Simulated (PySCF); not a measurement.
Gas-phase reaction: 2 SiHF2 + 2 SiCl4 ⇌ 2 SiCl3F + 2 SiHCl + F2

Energies from PySCF (xtb for GFN2), thermal terms from the rigid-rotor harmonic-oscillator model, ideal gas at 1 bar. † marks an energy on the PBE0/def2-TZVP geometry and frequencies; other levels use their own. 6-31G* has spherical d functions here. Open shells (unrestricted): SiHF2 (multiplicity 2); the rest are closed-shell singlets. GFN2 has no spin-polarisation term. SiHF2, SiHCl: computed as isolated molecules; such fragments, hydroxides, amides, oligomers or adducts are transient or little studied in the gas.

```tsv
level	ΔH°(298 K), kJ
BLYP/def2-TZVP†	755
GFN2-xTB	(withheld)
HF/6-31G*	857
HF/def2-TZVP†	930
PBE0/def2-QZVP†	(withheld)
```

Task: What belongs in the gaps?

Result: 
- GFN2-xTB, ΔH°(298 K), kJ: 651
- PBE0/def2-QZVP†, ΔH°(298 K), kJ: 839
